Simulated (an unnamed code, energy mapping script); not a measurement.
# CrTe2 monolayer: energy mapping under LDA+U (4.55 eV), part 2 of 3

How strongly do the moments of CrTe2 monolayer couple under LDA+U (4.55 eV)? The plan is to run several orders and fit a Heisenberg model.

LDA with U = 4.55 eV on Cr d, ortho-atomic projectors; plane waves, U on orthogonalised atomic orbitals unless named otherwise, collinear spin, no spin–orbit coupling.

So far. Step 4 (Order 1: parallel, cell A of 6 atoms): The run ends ferromagnetic.

## 5. Compensated +− start in cell A (6 atoms)

This order reverses 4 of the 6 neighbours at 3.86 Å, 4 of the 6 neighbours at 6.69 Å and 0 of the 6 neighbours at 7.73 Å, counted for an average magnetic atom.

File input.yaml:

```yaml
crystal:
  lattice:
    - [3.863259826, 0.0, 0.0]
    - [-3.863259826, 6.691362302, 0.0]
    - [0.0, 0.0, 18.073434]
  atoms:
    - { symbol: Cr, position: [0.0, 0.0, 0.5], spin: 3.0 }
    - { symbol: Cr, position: [0.0, 0.5, 0.5], spin: -3.0 }
    - { symbol: Te, position: [0.666666667, 0.166666666, 0.414974] }
    - { symbol: Te, position: [0.666666667, 0.666666667, 0.414974] }
    - { symbol: Te, position: [0.333333333, 0.333333334, 0.585026] }
    - { symbol: Te, position: [0.333333333, 0.833333333, 0.585026] }
magnetization:
  spin_polarized: true
kpoints:
  mp_grid: { grid: [12, 6, 1] }
hamiltonian:
  xc: lda
  hubbard:
    sites:
      - { species: Cr, l: d, u_eff: 4.55 }
      - { site: 0, l: d, u_eff: 4.55, starting_ns: [{ spin: up, occupation_matrix: cr1_major }, { spin: down, occupation_matrix: cr1_minor }] }
      - { site: 1, l: d, u_eff: 4.55, starting_ns: [{ spin: up, occupation_matrix: cr1_minor }, { spin: down, occupation_matrix: cr1_major }] }
    projectors: ortho-atomic
    occupation_matrices:
      cr1_major:
        matrix:
          - [0.986, 0.0, 0.0, 0.0, 0.0]
          - [0.0, 0.802, 0.0, 0.0, -0.122]
          - [0.0, 0.0, 0.802, -0.122, 0.0]
          - [0.0, 0.0, -0.122, 0.899, 0.0]
          - [0.0, -0.122, 0.0, 0.0, 0.899]
      cr1_minor:
        matrix:
          - [0.046, 0.0, 0.0, 0.0, 0.0]
          - [0.0, 0.154, 0.0, 0.0, 0.081]
          - [0.0, 0.0, 0.154, 0.081, 0.0]
          - [0.0, 0.0, 0.081, 0.106, 0.0]
          - [0.0, 0.081, 0.0, 0.0, 0.106]
scf:
  occupations: { method: fermi_dirac, width: 0.03 }
output:
  eigenvalues: true
  write_density: true
  write_potential: true
  elf: true
  volumetric_format: npy
```

Started as:

```sh
> dft run input.yaml --threads 4 --pin off --max-ram 8192MiB --backend cpu --events-out ev --progress --plain --runs-dir out
```

Numbers of over 12 decimals in the logs are rounded to 6 here.

The log of the run:

```text
[...]
Crystal: 6 atoms, lattice volume = 467.207 Å³
Basis set: ecut = 420 eV, 9151 PW (Γ)
Bands: 59, of which v1, the nominal top of the filled ones, is band 46 counted from 1 (45 counted from 0)
Symmetry: 4 space group operations
[...]
k-points: 25 of 72
[...]
Starting moments: Σ|m| = 6 μB on 2 of 6 sites
Starting magnetic order: antiferromagnet; a translation exchanges its spin sublattices: spin-degenerate at every k-point
[...]
SCF iter   1: F=—  HF=-33949.963083 eV  |F-HF|=—  |Δ(HF+E_count)|=         —  Δρ=2.74e-2 (↑2.74e-2 ↓2.74e-2)  dr2=1.34e1  dr2_m=6.29e-1  M=0.000 μB ∫|m|=6.944 μB  β_m=1.00  ethr=3.10e-3  ⟨swp⟩=7.9  Hψ=6336  notcnv=0  defer=44
[...]
SCF iter   8: F=—  HF=-33948.671847 eV  |F-HF|=—  |Δ(HF+E_count)|=   9.36e-3  Δρ=4.13e-5 (↑4.13e-5 ↓4.13e-5)  dr2=2.59e-5  dr2_m=2.09e-6  M=0.000 μB ∫|m|=8.427 μB  β_m=0.30  ethr=1.80e-7  ⟨swp⟩=2.0  Hψ=2478  notcnv=0  defer=126
[...]
spin-set hold released at iteration 8 (settled: charge residual and site-moment steps within their bounds): the magnetisation degrees of freedom join the quasi-Newton model from the next iteration; the mixer history was flushed
SCF iter   9: F=—  HF=-33948.676483 eV  |F-HF|=—  |Δ(HF+E_count)|=   4.64e-3  Δρ=3.33e-5 (↑3.33e-5 ↓3.33e-5)  dr2=1.36e-5  dr2_m=2.10e-6  M=0.000 μB ∫|m|=8.425 μB  β_m=0.65  ethr=2.81e-8  ⟨swp⟩=2.0  Hψ=2603  notcnv=0  defer=126
[...]
SCF iter  16: F=-33948.681128 eV  HF=-33948.681128 eV  |F-HF|=3.27e-10  |Δ(HF+E_count)|=   1.51e-8  Δρ=2.39e-7 (↑2.39e-7 ↓2.39e-7)  dr2=1.96e-10  dr2_m=2.00e-10  M=0.000 μB ∫|m|=8.418 μB  ethr=2.42e-11  ⟨swp⟩=1.9  Hψ=4500  notcnv=0
SCF 1 converged in 16 iterations: F = -33948.681128 eV  dr2 = 1.96e-10
[...]
SCF converged after 16 iterations
Magnetization: 0.0000 μB (46.0000 up, 46.0000 down)
Absolute magnetization: 8.4370 μB (∫|ρ↑−ρ↓|, with the PAW one-centre terms)
[...]
Per-site moments (μB) at R_I (Å): [(3.398907, 1.117289), (-3.398907, 1.117289), (-0.059112, 1.117289), (0.059112, 1.117289), (0.059112, 1.117289), (-0.059112, 1.117289)]
Free energy (F): -33948.681128 eV
[...]
Internal energy: -33948.657495 eV  (E = F + TS)
E sigma→0 (E₀):  -33948.669311 eV
Entropy (-TS):   -0.023633 eV (-3.939 meV/atom)
Fermi energy:    -0.580722 eV
[...]
--- Specified on-site occupations, and those of the state reported ---
  electrons in the specified blocks: 9.9080 specified, 9.8991 found
[...]
--- Band table (eV; the first three rows and the last of 50) ---
  k-point 0 ↑: bands = [... 42 lower, -1.1236, -0.9368, -0.8119, 0.5823, 0.5866, 1.5584, 1.6030, 2.8898, ... 9 higher]
  k-point 1 ↑: bands = [... 42 lower, -1.2069, -0.7801, -0.7229, 0.0840, 0.4145, 1.3782, 1.6350, 2.8867, ... 9 higher]
  k-point 2 ↑: bands = [... 42 lower, -1.1211, -0.7716, -0.6398, -0.5290, 0.0575, 0.8694, 1.7483, 2.8728, ... 9 higher]
  k-point 24 ↓: bands = [... 42 lower, -2.0443, -1.9148, -1.8152, -1.1029, -1.0328, 0.4046, 1.3450, 3.2483, ... 9 higher]
Occupation matrices written to <dir>
```

Elapsed: 24 s, on 4 threads of Arm Neoverse V2, shared host; peak memory 2 GiB; 92 s of CPU time.

Spin moment in the sphere by atom:

| atom | spin moment in the sphere (μB) |
| --- | --- |
| Cr1 | 3.40 |
| Cr2 | -3.40 |
| Te3 | -0.06 |
| Te4 | 0.06 |
| Te5 | 0.06 |
| Te6 | -0.06 |

The run ends antiferromagnetic, 106.69 meV a magnetic atom above the parallel order of its cell (energies taken at zero occupation width, not the printed F).

Spin density in the cb plane at fractional x = 0.000, with atoms of Cr within 0.2 Å of it.

Ten even steps from '0' (-3.9 e/Å³) to '9' (4.0 e/Å³), each cell a mean:
```
44444444444444444445578654444444444444444444
44444444444444444444555554444444444444444444
44444444444444444444455544444444444444444444
44444444444444444444444444444444444444444444
44444444444444444444444444444444444444444444
44444444444444444444444444444444444444444444
44444444444444444444444444444444444444444444
44444444444444444444433444444444444444444444
44444444444444444444410344444444444444444444
44444444444444444444421344444444444444444444
44444444444444444444444444444444444444444444
44444444444444444444444444444444444444444444
44444444444444444444444444444444444444444444
44444444444444444444444444444444444444444444
44444444444444444444444444444444444444444444
44444444444444444444555544444444444444444444
44444444444444444445566554444444444444444444
44444444444444444445589655444444444444444444
```
Columns run along c (18.1 Å), rows up along b (7.7 Å). Atoms in or near the plane, at fractional coordinates: Cr at (0.50, 0.00), Cr at (0.50, 0.50).

ELF in the cb plane at fractional x = 0.000, with atoms of Cr within 0.2 Å of it. It is the smooth field of the valence electrons, not physical close to the nuclei.

Ten even steps from '0' (0.00) to '9' (0.91), each cell a mean:
```
00000000000000000111489621110000000000000000
00000000000000012343234224431000000000000000
00000000000000245666421356665310000000000000
00000000000002467666532466677531000000000000
00000000000002577656532465677631000000000000
00000000000001356666522466676420000000000000
00000000000000124555222245543100000000000000
00000000000000001222267422211000000000000000
00000000000000000111599721100000000000000000
00000000000000000121489621110000000000000000
00000000000000012343234224431000000000000000
00000000000000245666421356665310000000000000
00000000000002467666532466677531000000000000
00000000000002577666532465677631000000000000
00000000000001356666522466666420000000000000
00000000000000124555222245543200000000000000
00000000000000001232267422211000000000000000
00000000000000000111599721100000000000000000
```
Columns run along c (18.1 Å), rows up along b (7.7 Å). Atoms in or near the plane, at fractional coordinates: Cr at (0.50, 0.00), Cr at (0.50, 0.50).

## 6. Order 3: parallel, cell B of 9 atoms

The parallel order again, as the reference for this cell.

File input.yaml:

```yaml
crystal:
  lattice:
    - [0.0, 6.691362302, 0.0]
    - [-5.794889739, 10.037043453, 0.0]
    - [0.0, 0.0, 18.073434]
  atoms:
    - { symbol: Cr, position: [0.0, 0.0, 0.5], spin: 3.0 }
    - { symbol: Cr, position: [0.0, 0.333333333, 0.5], spin: 3.0 }
    - { symbol: Cr, position: [0.0, 0.666666667, 0.5], spin: 3.0 }
    - { symbol: Te, position: [0.666666667, 0.666666666, 0.414974] }
    - { symbol: Te, position: [0.666666667, 0.0, 0.414974] }
    - { symbol: Te, position: [0.666666667, 0.333333333, 0.414974] }
    - { symbol: Te, position: [0.333333333, 0.0, 0.585026] }
    - { symbol: Te, position: [0.333333333, 0.333333334, 0.585026] }
    - { symbol: Te, position: [0.333333333, 0.666666667, 0.585026] }
magnetization:
  spin_polarized: true
kpoints:
  mp_grid: { grid: [11, 11, 1] }
hamiltonian:
  xc: lda
  hubbard:
    sites:
      - { species: Cr, l: d, u_eff: 4.55 }
      - { site: 0, l: d, u_eff: 4.55, starting_ns: [{ spin: up, occupation_matrix: cr1_major }, { spin: down, occupation_matrix: cr1_minor }] }
      - { site: 1, l: d, u_eff: 4.55, starting_ns: [{ spin: up, occupation_matrix: cr1_major }, { spin: down, occupation_matrix: cr1_minor }] }
      - { site: 2, l: d, u_eff: 4.55, starting_ns: [{ spin: up, occupation_matrix: cr1_major }, { spin: down, occupation_matrix: cr1_minor }] }
    projectors: ortho-atomic
    occupation_matrices:
      cr1_major:
        matrix:
          - [0.986, 0.0, 0.0, 0.0, 0.0]
          - [0.0, 0.802, 0.0, 0.0, -0.122]
          - [0.0, 0.0, 0.802, -0.122, 0.0]
          - [0.0, 0.0, -0.122, 0.899, 0.0]
          - [0.0, -0.122, 0.0, 0.0, 0.899]
      cr1_minor:
        matrix:
          - [0.046, 0.0, 0.0, 0.0, 0.0]
          - [0.0, 0.154, 0.0, 0.0, 0.081]
          - [0.0, 0.0, 0.154, 0.081, 0.0]
          - [0.0, 0.0, 0.081, 0.106, 0.0]
          - [0.0, 0.081, 0.0, 0.0, 0.106]
scf:
  occupations: { method: fermi_dirac, width: 0.03 }
output:
  eigenvalues: true
```

The log of the run:

```text
[...]
Crystal: 9 atoms, lattice volume = 700.810 Å³
Basis set: ecut = 420 eV, 13753 PW (Γ)
Bands: 89, of which v1, the nominal top of the filled ones, is band 69 counted from 1 (68 counted from 0)
Symmetry: 36 space group operations
[...]
k-points: 16 of 121
[...]
Starting moments: Σ|m| = 9 μB on 3 of 9 sites
[...]
k-point 1 ↑: bands = [... 65 lower, -2.6870, -2.6054, -2.1443, -1.8132, -1.7142, -1.6568, -1.5628, -0.7482, ... 16 higher]
  k-point 2 ↑: bands = [... 65 lower, -2.6561, -2.4422, -2.1984, -1.8793, -1.6127, -1.5949, -1.2928, -0.6168, ... 16 higher]
  k-point 15 ↓: bands = [... 65 lower, -0.7667, 2.7130, 2.8129, 2.8129, 3.7511, 3.7511, 3.8123, 3.8375, ... 16 higher]
Occupation matrices written to <dir>
[key lines of the parts left out:]
SCF converged after 17 iterations
Magnetization: 8.2782 μB (73.1391 up, 64.8609 down)
Free energy (F): -50923.332841 eV
Fermi energy:    -0.597766 eV
```

Run time: 52 s. Hardware: 4 threads; peak memory 2.7 GiB.

The run ends ferromagnetic. For each magnetic atom its energy differs from the parallel run of the first cell by 1.19 meV, an error that one common reference would have brought in.

## 7. Uncompensated ++− start in cell B (9 atoms)

This order reverses 4 of the 6 neighbours at 3.86 Å, 0 of the 6 neighbours at 6.69 Å and 4 of the 6 neighbours at 7.73 Å, counted for an average magnetic atom.

input.yaml, as its differences from that of step 6:

```diff
@@ -8,3 +8,3 @@
     - { symbol: Cr, position: [0.0, 0.333333333, 0.5], spin: 3.0 }
-    - { symbol: Cr, position: [0.0, 0.666666667, 0.5], spin: 3.0 }
+    - { symbol: Cr, position: [0.0, 0.666666667, 0.5], spin: -3.0 }
     - { symbol: Te, position: [0.666666667, 0.666666666, 0.414974] }
@@ -26,3 +26,3 @@
       - { site: 1, l: d, u_eff: 4.55, starting_ns: [{ spin: up, occupation_matrix: cr1_major }, { spin: down, occupation_matrix: cr1_minor }] }
-      - { site: 2, l: d, u_eff: 4.55, starting_ns: [{ spin: up, occupation_matrix: cr1_major }, { spin: down, occupation_matrix: cr1_minor }] }
+      - { site: 2, l: d, u_eff: 4.55, starting_ns: [{ spin: up, occupation_matrix: cr1_minor }, { spin: down, occupation_matrix: cr1_major }] }
     projectors: ortho-atomic
```

The log of the run:

```text
[...]
Crystal: 9 atoms, lattice volume = 700.810 Å³
Basis set: ecut = 420 eV, 13753 PW (Γ)
Bands: 89, of which v1, the nominal top of the filled ones, is band 69 counted from 1 (68 counted from 0)
Symmetry: 12 space group operations
[...]
k-points: 16 of 121
[...]
Starting moments: Σ|m| = 9 μB on 3 of 9 sites
[...]
k-point 1 ↑: bands = [... 65 lower, -1.7867, -1.6913, -1.2662, -1.2301, -0.8237, 0.3933, 0.5339, 0.7721, ... 16 higher]
  k-point 2 ↑: bands = [... 65 lower, -1.8107, -1.5434, -1.2780, -1.2377, -0.6662, -0.0849, 0.3103, 0.7172, ... 16 higher]
  k-point 15 ↓: bands = [... 65 lower, -0.8381, -0.8226, -0.6764, -0.6522, 1.1302, 1.1776, 2.9410, 3.2315, ... 16 higher]
Occupation matrices written to <dir>
[key lines of the parts left out:]
SCF converged after 23 iterations
Magnetization: 2.5949 μB (70.2974 up, 67.7026 down)
Free energy (F): -50923.157209 eV
Fermi energy:    -0.587517 eV
```

Wall time 76 s (4 threads); peak memory 2.7 GiB.

The run ends ferrimagnetic, 59.82 meV a magnetic atom above the parallel order of its cell (energies taken at zero occupation width, not the printed F).

## 8. Order 5: parallel, cell C of 9 atoms

A new cell needs its own zero of energy.

This run holds the same structure in another cell (a 6.691 → 3.863 Å, γ 30.0 → 120.0°).

File input.yaml:

```yaml
crystal:
  lattice:
    - [3.863259826, 0.0, 0.0]
    - [-5.794889739, 10.037043453, 0.0]
    - [0.0, 0.0, 18.073434]
  atoms:
    - { symbol: Cr, position: [0.0, 0.0, 0.5], spin: 3.0 }
    - { symbol: Cr, position: [0.0, 0.333333333, 0.5], spin: 3.0 }
    - { symbol: Cr, position: [0.0, 0.666666667, 0.5], spin: 3.0 }
    - { symbol: Te, position: [0.666666667, 0.111111111, 0.414974] }
    - { symbol: Te, position: [0.666666667, 0.444444444, 0.414974] }
    - { symbol: Te, position: [0.666666667, 0.777777778, 0.414974] }
    - { symbol: Te, position: [0.333333333, 0.222222222, 0.585026] }
    - { symbol: Te, position: [0.333333333, 0.555555556, 0.585026] }
    - { symbol: Te, position: [0.333333333, 0.888888889, 0.585026] }
magnetization:
  spin_polarized: true
kpoints:
  mp_grid: { grid: [12, 4, 1] }
hamiltonian:
  xc: lda
  hubbard:
    sites:
      - { species: Cr, l: d, u_eff: 4.55 }
      - { site: 0, l: d, u_eff: 4.55, starting_ns: [{ spin: up, occupation_matrix: cr1_major }, { spin: down, occupation_matrix: cr1_minor }] }
      - { site: 1, l: d, u_eff: 4.55, starting_ns: [{ spin: up, occupation_matrix: cr1_major }, { spin: down, occupation_matrix: cr1_minor }] }
      - { site: 2, l: d, u_eff: 4.55, starting_ns: [{ spin: up, occupation_matrix: cr1_major }, { spin: down, occupation_matrix: cr1_minor }] }
    projectors: ortho-atomic
    occupation_matrices:
      cr1_major:
        matrix:
          - [0.986, 0.0, 0.0, 0.0, 0.0]
          - [0.0, 0.802, 0.0, 0.0, -0.122]
          - [0.0, 0.0, 0.802, -0.122, 0.0]
          - [0.0, 0.0, -0.122, 0.899, 0.0]
          - [0.0, -0.122, 0.0, 0.0, 0.899]
      cr1_minor:
        matrix:
          - [0.046, 0.0, 0.0, 0.0, 0.0]
          - [0.0, 0.154, 0.0, 0.0, 0.081]
          - [0.0, 0.0, 0.154, 0.081, 0.0]
          - [0.0, 0.0, 0.081, 0.106, 0.0]
          - [0.0, 0.081, 0.0, 0.0, 0.106]
scf:
  occupations: { method: fermi_dirac, width: 0.03 }
output:
  eigenvalues: true
```

The log of the run:

```text
[...]
Crystal: 9 atoms, lattice volume = 700.810 Å³
Basis set: ecut = 420 eV, 13723 PW (Γ)
Bands: 89, of which v1, the nominal top of the filled ones, is band 69 counted from 1 (68 counted from 0)
Symmetry: 12 space group operations
[...]
k-points: 17 of 48
[...]
Starting moments: Σ|m| = 9 μB on 3 of 9 sites
[...]
k-point 1 ↑: bands = [... 65 lower, -2.2536, -2.1826, -1.4750, -1.2707, -1.1582, -0.6803, -0.6548, -0.2307, ... 16 higher]
  k-point 2 ↑: bands = [... 65 lower, -2.3288, -2.2578, -1.6564, -1.3414, -0.6041, -0.6041, -0.4113, -0.4113, ... 16 higher]
  k-point 16 ↓: bands = [... 65 lower, -1.0800, 2.8458, 2.8458, 3.3303, 3.5439, 3.5439, 3.5667, 3.7167, ... 16 higher]
Occupation matrices written to <dir>
[key lines of the parts left out:]
SCF converged after 17 iterations
Magnetization: 8.1142 μB (73.0571 up, 64.9429 down)
Free energy (F): -50923.334620 eV
Fermi energy:    -0.595348 eV
```

Elapsed: 55 s, on 4 threads; peak memory 2.7 GiB.

The run ends ferromagnetic. For each magnetic atom its energy differs from the parallel run of the first cell by 0.00 meV, an error that one common reference would have brought in.

## 9. Run 6 (uncompensated ++−; cell C, 9 atoms)

This order reverses 2.67 of the 6 neighbours at 3.86 Å, 4 of the 6 neighbours at 6.69 Å and 2.67 of the 6 neighbours at 7.73 Å, counted for an average magnetic atom.

input.yaml, as its differences from that of step 8:

```diff
@@ -8,3 +8,3 @@
     - { symbol: Cr, position: [0.0, 0.333333333, 0.5], spin: 3.0 }
-    - { symbol: Cr, position: [0.0, 0.666666667, 0.5], spin: 3.0 }
+    - { symbol: Cr, position: [0.0, 0.666666667, 0.5], spin: -3.0 }
     - { symbol: Te, position: [0.666666667, 0.111111111, 0.414974] }
@@ -26,3 +26,3 @@
       - { site: 1, l: d, u_eff: 4.55, starting_ns: [{ spin: up, occupation_matrix: cr1_major }, { spin: down, occupation_matrix: cr1_minor }] }
-      - { site: 2, l: d, u_eff: 4.55, starting_ns: [{ spin: up, occupation_matrix: cr1_major }, { spin: down, occupation_matrix: cr1_minor }] }
+      - { site: 2, l: d, u_eff: 4.55, starting_ns: [{ spin: up, occupation_matrix: cr1_minor }, { spin: down, occupation_matrix: cr1_major }] }
     projectors: ortho-atomic
```

The log of the run:

```text
[...]
Crystal: 9 atoms, lattice volume = 700.810 Å³
Basis set: ecut = 420 eV, 13723 PW (Γ)
Bands: 89, of which v1, the nominal top of the filled ones, is band 69 counted from 1 (68 counted from 0)
Symmetry: 4 space group operations
[...]
k-points: 17 of 48
[...]
Starting moments: Σ|m| = 9 μB on 3 of 9 sites
[...]
k-point 1 ↑: bands = [... 65 lower, -1.2628, -0.8658, -0.7455, -0.6154, -0.3104, 0.1440, 0.4671, 0.8903, ... 16 higher]
  k-point 2 ↑: bands = [... 65 lower, -0.9110, -0.9048, -0.6760, -0.4843, -0.4783, 0.0055, 0.2026, 0.8436, ... 16 higher]
  k-point 16 ↓: bands = [... 65 lower, -1.5826, -1.1511, -1.1092, -1.0252, 0.9010, 1.2034, 3.0719, 3.2367, ... 16 higher]
Occupation matrices written to <dir>
[key lines of the parts left out:]
SCF converged after 29 iterations
Magnetization: 2.5561 μB (70.2781 up, 67.7219 down)
Free energy (F): -50923.183265 eV
Fermi energy:    -0.588070 eV
```

Wall time 89 s (4 threads); peak memory 2.7 GiB; 5.7 min of CPU time.

The run ends ferrimagnetic, 52.15 meV a magnetic atom above the parallel order of its cell (energies taken at zero occupation width, not the printed F).

[end of part 2 of 3]

[Logs and program files are shortened in this print: banners, set-up blocks, solver, clock and traceback lines can be left out without a mark of their own.]

[Logs are printed without paths, hosts, clocks, repeated set-up lines and the standing remarks that a program may print on its own settings, such as how far it seeks lower states.]

[Hosts, paths, dates, database ids (printed as entryN), source tags and the programs' standing remarks are cut or masked in the printed files.]

[Where a cell is said to come from a database of computed structures, the database is the Materials Project.]
